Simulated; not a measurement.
Consider TeMoO (2H monolayer (Janus)).

The cell holds 3 atoms: 1 Mo, 1 O and 1 Te. Cell: a = 3.151 Å, b = 3.151 Å, c = 29.200 Å, α = 90.0°, β = 90.0°, γ = 120.0°. Vacuum lies along c.

```
Mo O Te
1.0
     3.15054    0.00000    0.00000
    -1.57527    2.72845    0.00000
     0.00000    0.00000   29.20000
Mo O Te
1 1 1
Direct
  0.33333 0.66667 0.51583
  0.66667 0.33333 0.55134
  0.66667 0.33333 0.44866
```

The structure was relaxed with PBEsol. The runs that relaxed it are not among those shown. Spin-orbit coupling is left out unless a run names it.

Gaps computed with an electronic-structure code without a self-energy: PBEsol 0.25 eV, PBEsol+SOC 0.23 eV, r2SCAN 0.35 eV and PBE0 1.44 eV.

Question: Estimate the G0W0@PBEsol gap with 6×6×1 mesh, 486 empty bands, screening to 90 eV, PAW set soft_1 files.

About 0.83 eV: on its mesh the run moves the gap from 0.25 eV by +0.58 eV. Among the scalar-relativistic levels given, r2SCAN is nearest (−0.48 eV). Bands and cutoff are finite, so the gap is not at the basis limit. The miss can reach some tenths of an eV and take either sign; the mesh is an error of its own. The mesh in the plane is coarse for a sheet; gap and any exciton binding can still move on denser ones. The many-body steps are scalar-relativistic: spin-orbit coupling is not in them.

Measured cost of this study's runs, whether or not they are used above (TeMoO, 3 atoms), all on 8 threads of Arm Neoverse V1, shared host:

| run | level | k-mesh | cutoff | empty bands | screening cutoff | frequencies | wall time |
| --- | --- | --- | --- | --- | --- | --- | --- |
| SCF and bands | PBEsol | 9×9×1 | 420 eV | – | – | – | 3.8 s |
| G0W0 | PBEsol | 6×6×1 | 420 eV | 486 | 90 eV | contour deformation | 3.4 min |
| SCF and bands | PBEsol, spin-orbit | 9×9×1 | 420 eV | – | – | – | 22 s |
| SCF and bands | r2SCAN | 9×9×1 | 500 eV | – | – | – | 5.8 s |
| SCF and bands | PBE0 | 6×6×1 | 420 eV | – | – | – | 37 s |

[Paths, hosts, dates, memory and timing lines, banners, echoed tables and standing remarks are left out of the program output.]

[Logs are printed without paths, hosts, clocks, repeated set-up lines and the standing remarks that a program may print on its own settings, such as how far it seeks lower states.]

[Runs of the session that timed out or met a known fault of the program may be left out.]

[Cells called generated may have been cut or substituted from an entry of the Crystallography Open Database or the Materials Project.]

[Hosts, paths, dates, database ids (printed as entryN), source tags and the programs' standing remarks are cut or masked in the printed files.]
